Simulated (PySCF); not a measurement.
CF₃I, SMILES FC(F)(F)I (connectivity only; charge and spin as stated), charge +1, multiplicity 2. Atoms are numbered in the order given.

```xyz
5

F     -1.7056    -0.6285    -1.0816
C     -1.4137     0.0002     0.0000
F     -1.7056    -0.6285     1.0816
F     -1.7455     1.2388     0.0000
I      1.0357     0.0031     0.0000
```
Charge +1, spin multiplicity 2.

The structure is a stationary point at B3LYP-D3(BJ)/def2-SVP. A frequency run showed that this geometry is not a minimum. The multiplicity is an assumed one; other spin states were not compared. The def2 effective core potentials stand for the cores of I; spin–orbit coupling is left out.

Level of theory: PySCF with B3LYP/def2-TZVP.

Isolated molecule, no solvent.

* **total energy**: -635.19690 hartree
* **point group**: Cs
* **α spin, highest occupied and lowest empty level**: -14.66 and -9.25 eV
* **β spin, highest occupied and lowest empty level**: -14.34 and -12.53 eV
* **dipole moment about the centre of nuclear charge**: 0.55 D
* **mean static polarisability**: 43.0 bohr³ (6.38 Å³)
* **polarisability, principal values**: 32.7, 33.6, 62.8 bohr³
* **⟨S²⟩**: 0.755 (pure state 0.75)
